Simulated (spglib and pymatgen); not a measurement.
Space group P2₁3 (No. 198); a = b = c = 6.5456 Å, α = β = γ = 90.00°

| atom | site | symmetry | x | y | z |
|---|---|---|---|---|---|
| Sn | 4a | .3. | 0.3733 | 0.3733 | 0.3733 |
| Te | 4a | .3. | 0.6262 | 0.6262 | 0.6262 |
| Pt | 4a | .3. | 0.9973 | 0.9973 | 0.9973 |

The cell is strained by +3 % along [001]; perpendicular directions and fractional coordinates are kept.

What space group results, and how do the sites split?

Orthorhombic, point group 222 (order 4, from 12), Pearson symbol oP12. (No energy is implied.) Sites in one of the equivalent settings:

Space group P2₁2₁2₁ (No. 19); a = 6.546 Å, b = 6.546 Å, c = 6.742 Å, α = 90.00°, β = 90.00°, γ = 90.00°

```
atom  site  symmetry       x       y       z
----  ----  --------  ------  ------  ------
Sn      4a         1  0.3734  0.3733  0.3733
Te      4a         1  0.6262  0.6262  0.6262
Pt      4a         1  0.9973  0.9973  0.9973
```

The structure is the DFT-relaxed one (GGA, GGA+U or r2SCAN) of Materials Project entry mp-1218898. Analysis: spglib and pymatgen, 0.01 Å.
